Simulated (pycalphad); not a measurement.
Computed with pycalphad from the COST 507 light-alloy database (1999), at 1 atm. The database dates from 1999; later assessments differ in places, in temperatures and in the compounds included. Diffusion is slow at the low end, where real alloys seldom reach equilibrium.

**Ti-2.14Fe (at.%): equilibrium cooling sequence**

```json
[
 {"T (°C)": "1631.4", "phases above": "liquid", "phases below": "bcc + liquid"},
 {"T (°C)": "1552.4", "phases above": "bcc + liquid", "phases below": "bcc"},
 {"T (°C)": "827.3", "phases above": "bcc", "phases below": "bcc + hcp"},
 {"T (°C)": "576.3", "phases above": "bcc + hcp", "phases below": "FETI + hcp"}
]
```

Changes were sought between steps of 75 K, so a narrower field can be missed.

Database names, with the compositions (at.%) that they take in these runs: FETI: Ti 50 Fe 50.
